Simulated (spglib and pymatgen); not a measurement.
# TaAsO5: a form to analyse

This cell was written in a non-standard basis with a shifted origin.

```yaml
crystal:
  lattice:
    - [-0.00374, -8.49910, 2.36385]
    - [-2.13149, 2.32622, -4.52934]
    - [12.28243, 4.61821, -3.40820]
  atoms:
    - { symbol: As, position: [0.58947, 0.54505, 0.11535] }
    - { symbol: As, position: [0.28133, 0.73691, 0.30721] }
    - { symbol: As, position: [0.53405, 0.48963, 0.61535] }
    - { symbol: As, position: [0.22591, 0.68149, 0.80721] }
    - { symbol: O, position: [0.13332, 0.84040, 0.83866] }
    - { symbol: O, position: [0.30623, 0.26181, 0.04767] }
    - { symbol: O, position: [0.12933, 0.58491, 0.66574] }
    - { symbol: O, position: [0.43682, 0.64090, 0.33866] }
    - { symbol: O, position: [0.72041, 0.67599, 0.75682] }
    - { symbol: O, position: [0.37856, 0.08264, 0.58390] }
    - { symbol: O, position: [0.13345, 0.58903, 0.37489] }
    - { symbol: O, position: [0.50915, 0.96473, 0.87489] }
    - { symbol: O, position: [0.90769, 0.11327, 0.96128] }
    - { symbol: O, position: [0.68206, 0.88914, 0.08390] }
    - { symbol: O, position: [0.37856, 0.58564, 0.58390] }
    - { symbol: O, position: [0.09497, 0.55055, 0.16574] }
    - { symbol: O, position: [0.68206, 0.38614, 0.08390] }
    - { symbol: O, position: [0.13332, 0.33740, 0.83866] }
    - { symbol: O, position: [0.68605, 0.64163, 0.25682] }
    - { symbol: O, position: [0.90769, 0.61327, 0.46128] }
    - { symbol: O, position: [0.90769, 0.11327, 0.46128] }
    - { symbol: O, position: [0.68193, 0.63751, 0.54767] }
    - { symbol: O, position: [0.90769, 0.61327, 0.96128] }
    - { symbol: O, position: [0.43682, 0.14390, 0.33866] }
    - { symbol: Ta, position: [0.80559, 0.26117, 0.02011] }
    - { symbol: Ta, position: [0.00979, 0.96537, 0.90245] }
    - { symbol: Ta, position: [0.12745, 0.58303, 0.52011] }
    - { symbol: Ta, position: [0.68793, 0.64351, 0.40245] }
```

Problem. What is the symmetry of this crystal? Give space group, standard cell and sites.

Solution. Orthorhombic, point group mmm, Pearson symbol oP28; the primitive cell holds 28 atoms. Sites, in one of the equivalent choices of origin:

Space group Pnma (No. 62); a = 11.681 Å, b = 5.520 Å, c = 6.881 Å, α = 90.00°, β = 90.00°, γ = 90.00°

```csv
atom,site,symmetry,x,y,z
Ta,4c,.m.,0.0588,0.2500,0.1609
As,4c,.m.,0.1541,0.7500,0.4723
O,4c,.m.,0.2045,0.2500,0.0172
O,8d,1,0.1226,0.0015,0.3483
O,4c,.m.,0.4136,0.2500,0.1878
O,4a,-1,0.0000,0.0000,0.0000
```

The structure is the DFT-relaxed one (GGA, GGA+U or r2SCAN) of Materials Project entry mp-1208608. By spglib and pymatgen, symprec 0.01 Å.
